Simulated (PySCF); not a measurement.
Gas-phase reaction: 4 GaI + Ga₂H₆ = 6 GaH + 2 I₂

Energies from PySCF, thermal terms from the rigid-rotor harmonic-oscillator model, ideal gas at 1 bar. † marks an energy on the PBE0/def2-TZVP geometry and frequencies; other levels use their own. MP2 and CCSD(T) freeze the core. All species are closed-shell singlets. B3LYP is the form with VWN-RPA correlation. I: scalar-relativistic def2 core potential, no spin-orbit coupling. Ga: all electrons, no relativistic terms. Ga₂H₆, GaH: computed as isolated molecules; such fragments, hydroxides, amides, oligomers or adducts are transient or little studied in the gas. MP2 isn't extrapolated to the basis-set limit. CCSD(T) isn't extrapolated to the basis-set limit.

```
level                ΔH°(298 K), kJ
-------------------  --------------
B3LYP/def2-TZVP†               1022
CCSD(T)/def2-SVP†              1091
CCSD(T)/def2-TZVPP†             ___
MP2/def2-SVP†                  1166
PBE/def2-TZVP†                  ___
PBE0/def2-QZVP†                 ___
PBE0/def2-SVP†                 1141
PBE0/def2-TZVP                  ___
r2SCAN/def2-TZVP†              1158
```

Question: What belongs in the gaps?

Answer: 
- CCSD(T)/def2-TZVPP†, ΔH°(298 K), kJ: 1104
- PBE/def2-TZVP†, ΔH°(298 K), kJ: 1078
- PBE0/def2-QZVP†, ΔH°(298 K), kJ: 1096
- PBE0/def2-TZVP, ΔH°(298 K), kJ: 1105
